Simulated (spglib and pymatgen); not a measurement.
```cif
data_Ru12Sn28
_chemical_formula_sum 'Sn28 Ru12'
_space_group_name_H-M_alt 'Im-3m'
_space_group_IT_number 229
_space_group_name_Hall '-I 4 2 3'
_cell_length_a 9.40578
_cell_length_b 9.40578
_cell_length_c 9.40578
_cell_angle_alpha 90.000
_cell_angle_beta 90.000
_cell_angle_gamma 90.000
loop_
_atom_site_label
_atom_site_type_symbol
_atom_site_symmetry_multiplicity
_atom_site_Wyckoff_symbol
_atom_site_fract_x
_atom_site_fract_y
_atom_site_fract_z
_atom_site_occupancy
Sn1 Sn 12 d 0.00000 0.25000 0.50000 1
Sn2 Sn 16 f 0.16061 0.16061 0.16061 1
Ru1 Ru 12 e 0.00000 0.00000 0.34488 1
```

Question: List the strongest reflections for Ag Kα radiation (λ = 0.560885 Å).

Answer: Simulated powder pattern, Ag Kα, λ = 0.560885 Å (kinematic, ideal powder, no thermal factors, no anomalous dispersion; the 30 strongest lines at most, above 1 %, up to 2θ = 30°):

```csv
2θ (°),d (Å),I/Imax (%),hkl
6.84,4.703,3.0,(200)
8.38,3.840,9.8,(211)
10.82,2.974,29,(310)
11.86,2.715,40,(222)
12.81,2.514,41,(321)
13.70,2.351,2.9,(400)
14.53,2.217,100,(330)+(411)
15.33,2.103,13,(420)
16.08,2.005,1.3,(332)
16.80,1.920,19,(422)
19.42,1.663,15,(440)
20.02,1.613,9.9,(433)+(530)
20.61,1.568,22,(600)+(442)
21.18,1.526,15,(532)+(611)
21.74,1.487,2.3,(620)
22.28,1.451,16,(541)
22.81,1.418,4.7,(622)
25.31,1.280,42,(633)+(721)
26.25,1.235,5.4,(730)
27.16,1.195,8.8,(732)+(651)
27.60,1.176,2.1,(800)
28.04,1.158,20,(741)+(554)
28.47,1.141,4.1,(644)+(820)
28.89,1.124,1.4,(653)
29.31,1.108,7.7,(660)+(822)
```

Coordinates from mp-22344 of the Materials Project (computed, not measured). By spglib and pymatgen, symprec 0.01 Å.
